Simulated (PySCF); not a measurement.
Gas-phase reaction: 2 SnCl3 + 4 H2 = 2 SnH4 + 3 Cl2

Method: PySCF energies (xtb for GFN2) plus ideal-gas RRHO corrections (1 bar). † marks an energy on the PBE0/def2-TZVP geometry and frequencies; other levels use their own. Open shells (unrestricted): SnCl3 (multiplicity 2); the rest are closed-shell singlets. GFN2 has no spin-polarisation term. B3LYP is the form with VWN-RPA correlation. Sn: scalar-relativistic def2 core potential, no spin-orbit coupling. SnCl3: computed as isolated molecules; such fragments, hydroxides, amides, oligomers or adducts are transient or little studied in the gas.

GFN2-xTB gives ΔH°(298 K) = 713 kJ.

What do PBE/def2-SVP, PBE0/def2-SVP†, B3LYP/def2-TZVP† give?

PBE/def2-SVP: 847 kJ; PBE0/def2-SVP†: 847 kJ; B3LYP/def2-TZVP†: 836 kJ. For scale, ΔH°(298 K) is 713 kJ at this level, 820 kJ at ωB97M-V/def2-TZVP†, and runs from 713 to 942 kJ over the 17 levels computed († marks an energy on the PBE0/def2-TZVP geometry).
